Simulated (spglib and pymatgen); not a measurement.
# InH$_{5}$(NF)$_{2}$ structure problem

An unreduced description of a crystal follows.

```yaml
crystal:
  lattice:
    - [-7.04973, 0.00000, 8.81282]
    - [7.83749, 0.00000, 0.00000]
    - [0.78776, 5.47928, 8.81282]
  atoms:
    - { symbol: F, position: [0.25263, 0.41686, 0.20620] }
    - { symbol: F, position: [0.25223, 0.55226, 0.70620] }
    - { symbol: F, position: [0.52413, 0.56826, 0.34930] }
    - { symbol: F, position: [0.13373, 0.67786, 0.23970] }
    - { symbol: F, position: [0.57563, 0.37566, 0.88280] }
    - { symbol: F, position: [0.30413, 0.22426, 0.73970] }
    - { symbol: F, position: [0.69453, 0.11466, 0.84930] }
    - { symbol: F, position: [0.57603, 0.24026, 0.38280] }
    - { symbol: H, position: [0.01503, 0.54516, 0.83480] }
    - { symbol: H, position: [0.59563, 0.62576, 0.75420] }
    - { symbol: H, position: [0.77283, 0.81546, 0.02180] }
    - { symbol: H, position: [0.84673, 0.52246, 0.03760] }
    - { symbol: H, position: [0.40113, 0.79456, 0.38880] }
    - { symbol: H, position: [0.72743, 0.27006, 0.56720] }
    - { symbol: H, position: [0.05543, 0.97706, 0.06720] }
    - { symbol: H, position: [0.98153, 0.27006, 0.05140] }
    - { symbol: H, position: [0.98813, 0.15996, 0.78570] }
    - { symbol: H, position: [0.23263, 0.16676, 0.33480] }
    - { symbol: H, position: [0.84013, 0.63256, 0.30330] }
    - { symbol: H, position: [0.42713, 0.99796, 0.70020] }
    - { symbol: H, position: [0.35773, 0.65016, 0.28570] }
    - { symbol: H, position: [0.83293, 0.00866, 0.55140] }
    - { symbol: H, position: [0.08973, 0.98316, 0.20020] }
    - { symbol: H, position: [0.81323, 0.24736, 0.25420] }
    - { symbol: H, position: [0.47053, 0.14236, 0.80330] }
    - { symbol: H, position: [0.10083, 0.52246, 0.52180] }
    - { symbol: H, position: [0.73853, 0.80936, 0.88880] }
    - { symbol: H, position: [0.99533, 0.78386, 0.53760] }
    - { symbol: In, position: [0.61493, 0.74116, 0.48270] }
    - { symbol: In, position: [0.21333, 0.05136, 0.60630] }
    - { symbol: In, position: [0.49133, 0.11756, 0.10630] }
    - { symbol: In, position: [0.33693, 0.67496, 0.98270] }
    - { symbol: N, position: [0.20643, 0.02206, 0.40110] }
    - { symbol: N, position: [0.90863, 0.55726, 0.90110] }
    - { symbol: N, position: [0.32043, 0.72616, 0.35510] }
    - { symbol: N, position: [0.50783, 0.06636, 0.73390] }
    - { symbol: N, position: [0.62183, 0.77046, 0.68790] }
    - { symbol: N, position: [0.94163, 0.84736, 0.23390] }
    - { symbol: N, position: [0.91963, 0.23526, 0.18790] }
    - { symbol: N, position: [0.88663, 0.94516, 0.85510] }
```

Reduce this cell to its standard setting and name the space group.

Monoclinic, point group 2/m, Pearson symbol mP40; the primitive cell holds 40 atoms. Sites, in one of the equivalent choices of origin:

Space group P2₁/c (No. 14); a = 7.8375 Å, b = 5.4793 Å, c = 11.2856 Å, α = γ = 90.00°, β = 128.66°

```csv
atom,site,symmetry,x,y,z
In,4e,1,0.2831,0.9382,0.1390
H,4e,1,0.4392,0.2097,0.3912
H,4e,1,0.3807,0.5069,0.0743
H,4e,1,0.1035,0.5227,0.1640
H,4e,1,0.0049,0.2588,0.3152
H,4e,1,0.7574,0.1557,0.1687
N,4e,1,0.5176,0.1434,0.3511
N,4e,1,0.1405,0.6894,0.2169
F,4e,1,0.0232,0.1952,0.0852
F,4e,1,0.3177,0.3383,0.4998
```

Coordinates from mp-733932 of the Materials Project (computed, not measured). (spglib and pymatgen; tolerance 0.01 Å.)
